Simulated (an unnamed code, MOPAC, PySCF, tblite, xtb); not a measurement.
System: CHN, singlet: collinear H-C-N surface. Scanned: H-C distance and C-N distance.

Levels: GFN2-xTB, 300 K electronic temperature (tblite); RHF/def2-TZVP (PySCF); CAM-B3LYP/def2-TZVP (PySCF); PBE/def2-TZVP (PySCF); RHF/aug-cc-pVTZ (unnamed code); MP2/aug-cc-pVTZ = MP2 on RHF/aug-cc-pVTZ, frozen core in the unnamed code; CCSD/aug-cc-pVTZ = CCSD on RHF/aug-cc-pVTZ, frozen core (unnamed code); CCSD(T)/aug-cc-pVTZ = CCSD(T) on RHF/aug-cc-pVTZ, frozen core (unnamed code); CASSCF(10,9)/cc-pVTZ (unnamed code); MRCISD+Q/cc-pVTZ = FIC MRCISD+Q on CASSCF(10,9)/cc-pVTZ, frozen core (unnamed code); CCSDT/cc-pVDZ = CCSDT on RHF/cc-pVDZ, frozen core run with the unnamed code; CCSDT(Q)/cc-pVDZ = unnamed code with CCSDT(Q) on RHF/cc-pVDZ, frozen core; AM1, restricted, heats of formation (MOPAC); PM6, restricted, heats of formation (MOPAC); GFN1-xTB (xtb); RKS-B3LYP/6-31G* = restricted B3LYP/6-31G*, spherical d in PySCF; RHF/3-21G = restricted Hartree-Fock/3-21G (PySCF); RMP2/6-31G* = PySCF with restricted MP2 (frozen core)/6-31G*, spherical d; RMP2/3-21G = restricted MP2 (frozen core)/3-21G run with PySCF.

Energies in mEh at chosen points (x: H-C distance (Å); y: C-N distance (Å)), relative to x = 1.08, y = 1.17:

| method | (1.34, 0.98) | (1.60, 1.53) | (1.14, 0.98) | (1.60, 1.43) | (1.14, 1.17) | (1.04, 1.11) | (0.91, 1.17) |
|---|---|---|---|---|---|---|---|
| GFN2-xTB | 112.7 | 240.9 | 89.1 | 186.0 | 3.5 | -0.5 | 20.1 |
| RHF | 113.0 | 299.8 | 77.9 | 232.6 | 4.1 | -4.8 | 22.9 |
| CAM-B3LYP | 122.2 | 249.6 | 90.9 | 193.4 | 3.2 | 0.9 | 24.3 |
| PBE | 134.1 | 211.9 | 105.1 | 163.5 | 2.4 | 6.2 | 26.3 |
| RHF/aug-cc-pVTZ | 113.5 | 298.6 | 78.2 | 231.8 | 4.2 | -4.8 | 22.5 |
| MP2/aug-cc-pVTZ | 143.2 | 190.9 | 110.7 | 153.8 | 3.4 | 7.4 | 23.7 |
| CCSD/aug-cc-pVTZ | 133.8 | 229.0 | 102.2 | 178.2 | 3.3 | 4.1 | 23.9 |
| CCSD(T)/aug-cc-pVTZ | 138.4 | 209.4 | 107.3 | 164.2 | 3.2 | 6.1 | 24.2 |
| CASSCF(10,9)/cc-pVTZ | 139.4 | 199.9 | 110.8 | 155.1 | 2.4 | 7.7 | 26.5 |
| MRCISD+Q/cc-pVTZ | 140.0 | 208.6 | 108.4 | 163.9 | 3.2 | 6.3 | 24.0 |
| CCSDT/cc-pVDZ | 157.7 | 199.1 | 127.8 | 154.3 | 2.1 | 11.4 | 30.2 |
| CCSDT(Q)/cc-pVDZ | 158.5 | 194.0 | 128.7 | 151.1 | 2.1 | 11.8 | 30.2 |
| AM1 | 142.4 | 303.0 | 113.6 | 226.2 | 3.1 | 7.6 | 22.2 |
| PM6 | 115.2 | 283.4 | 92.0 | 213.5 | 3.3 | 3.7 | 10.1 |
| GFN1-xTB | 122.5 | 240.6 | 97.6 | 186.2 | 3.2 | 1.7 | 22.2 |
| RKS-B3LYP/6-31G* | 143.2 | 230.6 | 111.8 | 178.1 | 3.0 | 5.9 | 26.0 |
| RHF/3-21G | 135.3 | 282.0 | 98.2 | 220.2 | 4.8 | -1.2 | 21.1 |
| RMP2/6-31G* | 161.3 | 186.6 | 128.5 | 149.4 | 3.2 | 11.0 | 26.0 |
| RMP2/3-21G | 165.7 | 165.0 | 132.5 | 134.6 | 3.6 | 12.2 | 24.1 |
